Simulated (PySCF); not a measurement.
Gas-phase reaction: 4 Cl2 + C4H8 (isobutene) → 4 CH2Cl2

Computed with PySCF and rigid-rotor harmonic-oscillator thermochemistry at 1 bar. 'Table' is the NASA 1993 thermochemical table (part measured, part estimated). † marks an energy on the PBE0/def2-TZVP geometry and frequencies; other levels use their own. MP2 freezes the core. 6-31G* has spherical d functions here. All species are closed-shell singlets. B3LYP is the form with VWN-RPA correlation. MP2 isn't extrapolated to the basis-set limit; its ΔH°(298 K) is -430.5 kJ in def2-SVP and -420.1 kJ in def2-TZVPP. The harmonic model lacks anharmonicity and excited electronic states, which grow with temperature; levels with a mode under 35 cm⁻¹ are left out. Internal rotation in C4H8 (isobutene) is treated as a harmonic vibration of one conformer, which makes the entropy rough.

log10 K (1 bar standard state):

| T (K) | table | B3LYP/6-31G* | MP2/def2-SVP† | MP2/def2-TZVPP† | PBE/def2-SVP |
|---|---|---|---|---|---|
| 600 | 26.2 | 30.4 | 32.1 | 31.2 | 27.6 |
| 800 | 18.2 | 21.3 | 22.6 | 21.9 | 19.2 |
| 1200 | 10.2 | 12.3 | 13.2 | 12.7 | 10.9 |
| 1400 | 7.9 | 9.7 | 10.5 | 10.1 | 8.5 |
| 1600 | 6.2 | 7.7 | 8.4 | 8.1 | 6.7 |
Ten kJ in ΔG° is worth 0.87 decades in K at 600 K and 0.33 at 1600 K.
